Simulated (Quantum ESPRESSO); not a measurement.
# K2ScInCl6: field gradients at the nuclei

```
InK2ScCl6
1.0
    0.00000     5.51180     5.51180
    5.51180     0.00000     5.51180
    5.51180     5.51180     0.00000
K Sc In Cl
2 1 1 6
Direct
  0.75000   0.75000   0.75000
  0.25000   0.25000   0.25000
  0.00000   0.00000   0.00000
  0.50000   0.50000   0.50000
  0.77334   0.22666   0.22666
  0.22666   0.77334   0.77334
  0.22666   0.77334   0.22666
  0.77334   0.22666   0.77334
  0.22666   0.22666   0.77334
  0.77334   0.77334   0.22666
```
The geometry is a computed Materials Project entry, not a measured one. It is K2ScInCl6 in Fm-3m; whether this form has been observed was not checked. Stability against distortions was not tested. The run has no spin polarisation.

Principal values are ordered |Vxx| ≤ |Vyy| ≤ |Vzz|, η = (Vxx − Vyy)/Vzz, and C_Q = eQVzz/h is given by its size. Cores are frozen. Against all-electron runs on small test molecules, this scheme's |Vzz| missed by −3 to −9 % on Cl.

Quadrupole moments taken as inputs (sizes, barn, from the tables of PySCF and pymatgen): ³⁹K 0.0585, ⁴⁵Sc 0.22, ¹¹⁵In 0.77, ³⁵Cl 0.0817.

Q: What do the calculations give at each independent site (field gradients by PBE PAW (JTH datasets; density from pw.x of a modified build of Quantum ESPRESSO, gradients reconstructed from it by a script), 25 Ha, k-mesh 4×4×4 through Γ)?

A: 
| site | site symmetry | Vzz (a.u.) | η_Q | ∣C_Q∣ (MHz) |
|---|---|---|---|---|
| K (atoms 1, 2) | -43m | 0 | – | 0 (³⁹K) |
| Sc (atom 3) | m-3m | 0 | – | 0 (⁴⁵Sc) |
| In (atom 4) | m-3m | 0 | – | 0 (¹¹⁵In) |
| Cl (atoms 5, 6, 7, 8, 9, 10) | 4mm | 0.622 | 0.00 | 11.9 (³⁵Cl) |
